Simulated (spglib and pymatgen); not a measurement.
Space group R-3, hexagonal axes (No. 148); a = b = 5.115 Å, c = 14.663 Å, α = β = 90.00°, γ = 120.00°

| atom | site | symmetry | x | y | z |
|---|---|---|---|---|---|
| Hg | 3b | -3. | 0.0000 | 0.0000 | 0.5000 |
| Rh | 3a | -3. | 0.0000 | 0.0000 | 0.0000 |
| F | 18f | 1 | 0.3490 | 0.0461 | 0.2565 |

### Question
Generate every atomic position in the conventional cell.

### Answer
24 atoms, in fractional coordinates:

```
atom       x       y       z
----  ------  ------  ------
Hg    0.0000  0.0000  0.5000
Hg    0.3333  0.6667  0.1667
Hg    0.6667  0.3333  0.8333
Rh    0.0000  0.0000  0.0000
Rh    0.3333  0.6667  0.6667
Rh    0.6667  0.3333  0.3333
F     0.0157  0.3794  0.5898
F     0.0304  0.3177  0.9232
F     0.0461  0.6971  0.7435
F     0.2872  0.9696  0.9232
F     0.3029  0.3490  0.7435
F     0.3177  0.2872  0.0768
F     0.3490  0.0461  0.2565
F     0.3638  0.9843  0.5898
F     0.3794  0.3638  0.4102
F     0.6206  0.6362  0.5898
F     0.6362  0.0157  0.4102
F     0.6510  0.9539  0.7435
F     0.6823  0.7128  0.9232
F     0.6971  0.6510  0.2565
F     0.7128  0.0304  0.0768
F     0.9539  0.3029  0.2565
F     0.9696  0.6823  0.0768
F     0.9843  0.6206  0.4102
```

Structure: Materials Project mp-15639, relaxed with DFT. By spglib and pymatgen, symprec 0.01 Å.
